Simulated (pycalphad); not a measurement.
Source of the numbers: pycalphad with the COST 507 light-alloy database (1999); pressure 1 atm. The data set is of 1999 and partly superseded.

Molar enthalpy of Zn-96.3Sn (at.%) in equilibrium (SER reference):

```json
[
 {"T (K)": "900", "H (kJ/mol)": "24.58", "phases": "LIQUID"},
 {"T (K)": "870", "H (kJ/mol)": "23.74", "phases": "LIQUID"},
 {"T (K)": "840", "H (kJ/mol)": "22.89", "phases": "LIQUID"},
 {"T (K)": "810", "H (kJ/mol)": "22.04", "phases": "LIQUID"},
 {"T (K)": "780", "H (kJ/mol)": "21.19", "phases": "LIQUID"},
 {"T (K)": "750", "H (kJ/mol)": "20.35", "phases": "LIQUID"},
 {"T (K)": "720", "H (kJ/mol)": "19.50", "phases": "LIQUID"},
 {"T (K)": "690", "H (kJ/mol)": "18.65", "phases": "LIQUID"},
 {"T (K)": "660", "H (kJ/mol)": "17.80", "phases": "LIQUID"},
 {"T (K)": "630", "H (kJ/mol)": "16.95", "phases": "LIQUID"},
 {"T (K)": "600", "H (kJ/mol)": "16.10", "phases": "LIQUID"},
 {"T (K)": "570", "H (kJ/mol)": "15.24", "phases": "LIQUID"},
 {"T (K)": "540", "H (kJ/mol)": "14.38", "phases": "LIQUID"},
 {"T (K)": "510", "H (kJ/mol)": "13.50", "phases": "LIQUID"},
 {"T (K)": "500", "H (kJ/mol)": "13.21", "phases": "LIQUID"},
 {"T (K)": "480", "H (kJ/mol)": "8.03", "phases": "BCT_A5 + LIQUID"},
 {"T (K)": "470", "H (kJ/mol)": "4.94", "phases": "BCT_A5 + HCP_ZN"},
 {"T (K)": "460", "H (kJ/mol)": "4.64", "phases": "BCT_A5 + HCP_ZN"},
 {"T (K)": "450", "H (kJ/mol)": "4.34", "phases": "BCT_A5 + HCP_ZN"},
 {"T (K)": "420", "H (kJ/mol)": "3.45", "phases": "BCT_A5 + HCP_ZN"},
 {"T (K)": "390", "H (kJ/mol)": "2.58", "phases": "BCT_A5 + HCP_ZN"},
 {"T (K)": "360", "H (kJ/mol)": "1.72", "phases": "BCT_A5 + HCP_ZN"},
 {"T (K)": "330", "H (kJ/mol)": "0.88", "phases": "BCT_A5 + HCP_ZN"},
 {"T (K)": "300", "H (kJ/mol)": "0.06", "phases": "BCT_A5 + HCP_ZN"}
]
```

Cooling from 500 K to 470 K, across the freezing range, releases 8.3 kJ/mol, or 70.8 J/g. The slope is 29 J/(mol K) in the liquid and 30 J/(mol K) just below the solidus, where it includes any heat of precipitation. Liquidus 495 K, solidus 472 K. Changes were sought between steps of 10 K, so a narrower field can be missed.

HCP_ZN is hcp (Zn); BCT_A5 is bct (Sn).
